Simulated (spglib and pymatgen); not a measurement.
```cif
data_Co3Ga3Zr3
_chemical_formula_sum 'Zr3 Ga3 Co3'
_space_group_name_H-M_alt 'P-62m'
_space_group_IT_number 189
_space_group_name_Hall 'P -6 -2'
_cell_length_a 6.95636
_cell_length_b 6.95636
_cell_length_c 3.30755
_cell_angle_alpha 90.000
_cell_angle_beta 90.000
_cell_angle_gamma 120.000
loop_
_atom_site_label
_atom_site_type_symbol
_atom_site_symmetry_multiplicity
_atom_site_Wyckoff_symbol
_atom_site_fract_x
_atom_site_fract_y
_atom_site_fract_z
_atom_site_occupancy
Zr1 Zr 3 g 0.40258 0.40258 0.50000 1
Ga1 Ga 3 f 0.00000 0.26338 0.00000 1
Co1 Co 2 c 0.33333 0.66667 0.00000 1
Co2 Co 1 b 0.00000 0.00000 0.50000 1
```

Question: Describe the stacking of atomic layers parallel to (110) and the surface mesh of an ideal cut.

Answer: Surface mesh 3.308 Å × 12.049 Å, angle 90.0°, area 39.85 Å². The stacking repeats (up to a lateral shift) every 3.478 Å. Layers (atoms within 0.1 Å grouped), per mesh:

| layer | height (Å) | atoms | gap to next (Å) |
|---|---|---|---|
| 1 | 0.00 | Ga2 | 0.73 |
| 2 | 0.73 | Ga | 0.43 |
| 3 | 1.16 | Zr2 | 0.72 |
| 4 | 1.88 | Zr | 0.68 |
| 5 | 2.56 | Co3 | 0.92 |

Structure: Materials Project mp-1079246, relaxed with DFT. Worked out with spglib and pymatgen to 0.01 Å.
